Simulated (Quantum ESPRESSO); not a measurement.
Field gradients of K2RbLuCl6 from a PBE PAW density (pw.x of a modified build of Quantum ESPRESSO, JTH datasets) with the all-electron reconstruction of Petrilli and co-workers, 25 Ha, k-mesh 4×4×4 through Γ:

```xyz
10
Lattice="0.0000 5.6735 5.6735 5.6735 0.0000 5.6735 5.6735 5.6735 0.0000" Properties=species:S:1:pos:R:3 pbc="T T T"
K      8.5103     8.5103     8.5103
K      2.8368     2.8368     2.8368
Rb     5.6735     5.6735     5.6735
Lu     0.0000     0.0000     0.0000
Cl     2.5760     5.6735     5.6735
Cl     8.7710     5.6735     5.6735
Cl     5.6735     2.5760     5.6735
Cl     5.6735     8.7710     5.6735
Cl     5.6735     5.6735     2.5760
Cl     5.6735     5.6735     8.7710
```
The geometry is a computed Materials Project entry, not a measured one. It is K2RbLuCl6 in Fm-3m; whether this form has been observed was not checked. Stability against distortions was not tested. Forces on the atoms reach 0.25 eV/Å at this level. The run has no spin polarisation.

Vzz is the sum of three terms, each taken along its main axis: the smooth valence density, the ions (nucleus and frozen core) with the augmentation charges of all other spheres, and the all-electron minus smooth density in the atom's own sphere. The split hangs on the datasets.  Cores are frozen. Against all-electron runs on small test molecules, this scheme's |Vzz| missed by −3 to −9 % on Cl.

```csv
site,smooth valence density,ions and other spheres,own sphere,Vzz (a.u.)
"Cl (atoms 5, 6, 7, 8, 9, 10)",-0.271,0.289,(withheld),(withheld)
```

Problem. What belongs in the gaps?

Solution. 
- Cl (atoms 5, 6, 7, 8, 9, 10), own sphere: 0.317
- Cl (atoms 5, 6, 7, 8, 9, 10), Vzz (a.u.): 0.335
